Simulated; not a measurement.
Species: sum formula BNH, charge 0, multiplicity 2. It need not be the lowest isomer of its formula. 
Coordinates optimised at B3LYP-D3(BJ)/def2-TZVP:
```
N
B 1 1.2337
H 1 0.9930 2 180.00
```
Charge 0, spin multiplicity 2.

Property: vertical ionisation energy (to the triplet state of charge +1; each state is the SCF solution reached for its spin), in eV. Correlated levels leave the core frozen unless marked. UHF or UKS for open shells. Spin-orbit coupling is left out. Non-relativistic. Basis-set limits of correlation are two-point, X^-3; Hartree-Fock from the larger set.

```json
[
 {"level": "PBE/def2-TZVPD", "program": "unnamed code", "vertical ionisation energy (eV)": "11.69"},
 {"level": "r2SCAN/def2-TZVPD", "program": "unnamed code", "vertical ionisation energy (eV)": "11.46"},
 {"level": "B3LYP/def2-TZVPD", "program": "unnamed code", "vertical ionisation energy (eV)": "11.60"}
]
```

### Question
What does CCSD(T)/CBS(aug-cc-pVTZ,aug-cc-pVQZ) give?

### Answer
11.73 eV, so B3LYP/def2-TZVPD differs from it by -0.13 eV.
